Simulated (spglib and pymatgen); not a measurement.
## La(Co$_{2}$B)$_{6}$: a form to analyse

Space group R-3m, hexagonal axes (No. 166); a = b = 9.419 Å, c = 7.398 Å, α = β = 90.00°, γ = 120.00°

```tsv
atom	site	symmetry	x	y	z
La	3a	-3m	0.0000	0.0000	0.0000
Co	18g	.2	0.3658	0.3658	0.5000
Co	18h	.m	0.0918	0.1836	0.3702
B	18h	.m	0.1864	0.3729	0.0425
```

Which reflections appear in the electron diffraction pattern down [010]?

one of each Friedel pair, out to 0.73 1/Å (kinematic intensities, thin crystal, no double diffraction; above 0.5 % of the strongest):

```
hkl     g (1/Å)  d (Å)  I (%)
------  -------  -----  -----
101       0.182  5.480    0.9
2 0 -1    0.280  3.572    7.9
1 0 -2    0.297  3.369    7.3
202       0.365  2.740     43
300       0.368  2.719     45
003       0.406  2.466     13
401       0.509  1.966    6.2
303       0.547  1.827    100
3 0 -3    0.547  1.827     20
104       0.554  1.804     19
4 0 -2    0.560  1.786     54
2 0 -4    0.594  1.684     25
5 0 -1    0.628  1.593    7.0
502       0.670  1.493     89
1 0 -5    0.687  1.456     29
404       0.730  1.370    7.7
```

The structure is the DFT-relaxed one (GGA, GGA+U or r2SCAN) of Materials Project entry mp-1106274. (spglib and pymatgen; tolerance 0.01 Å.)
